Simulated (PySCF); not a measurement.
Gas-phase reaction: 2 IBr = I2 + Br2

Energies from PySCF, thermal terms from the rigid-rotor harmonic-oscillator model, ideal gas at 1 bar. † marks an energy on the PBE0/def2-TZVP geometry and frequencies; other levels use their own. CCSD(T) freezes the core. All species are closed-shell singlets. I: scalar-relativistic def2 core potential, no spin-orbit coupling. Br: all electrons, no relativistic terms. CCSD(T) isn't extrapolated to the basis-set limit; its ΔH°(298 K) is 9.1 kJ in def2-SVP and 9.2 kJ in def2-TZVPP. The harmonic model lacks anharmonicity and excited electronic states, which grow with temperature; levels with a mode under 35 cm⁻¹ are left out.

ΔH° and ΔS° at 298 K: BLYP/def2-TZVP† 10 kJ, -11 J/K; CCSD(T)/def2-TZVPP† 9 kJ, -11 J/K; PBE/def2-SVP 7 kJ, -12 J/K; PBE/def2-TZVP† 9 kJ, -11 J/K.

**Question.** With the heat capacities included, give log10 K (1 bar) at 500, 800, 1200, 1600, 2500 K from BLYP/def2-TZVP†, CCSD(T)/def2-TZVPP†, PBE/def2-SVP, PBE/def2-TZVP†.

**Answer.** 
| T (K) | BLYP/def2-TZVP† | CCSD(T)/def2-TZVPP† | PBE/def2-SVP | PBE/def2-TZVP† |
|---|---|---|---|---|
| 500 | -1.7 | -1.6 | -1.3 | -1.6 |
| 800 | -1.3 | -1.2 | -1.1 | -1.2 |
| 1200 | -1.1 | -1.0 | -0.9 | -1.0 |
| 1600 | -0.9 | -0.9 | -0.8 | -0.9 |
| 2500 | -0.8 | -0.8 | -0.7 | -0.8 |
